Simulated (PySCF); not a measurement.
Gas-phase reaction: 2 HOI ⇌ I2 + O + H2O

Energies from PySCF (xtb for GFN2), thermal terms from the rigid-rotor harmonic-oscillator model, ideal gas at 1 bar. † marks an energy on the PBE0/def2-TZVP geometry and frequencies; other levels use their own. Open shells (unrestricted): O (multiplicity 3, electronic degeneracy 9); the rest are closed-shell singlets. GFN2 has no spin-polarisation term. Spin-orbit splitting is ignored; it lowers the true energy and changes the entropy of O. B3LYP is the form with VWN-RPA correlation. I: scalar-relativistic def2 core potential, no spin-orbit coupling. The harmonic model lacks anharmonicity and excited electronic states, which grow with temperature; levels with a mode under 35 cm⁻¹ are left out.

```csv
level,"ΔE electronic, kJ","ΔH°(298 K), kJ","ΔS°(298 K), J/K","ΔG°(800 K), kJ"
B3LYP/def2-TZVP†,192,189,101,105
BLYP/def2-TZVP†,226,223,101,140
GFN2-xTB,547,544,100,462
HF/def2-TZVP†,-60,-63,101,-146
PBE0/def2-SVP†,158,154,101,71
ωB97M-V/def2-TZVP†,197,194,101,110
```
ΔH° is lowest at HF/def2-TZVP† and highest at GFN2-xTB. No reference value is set beside these.
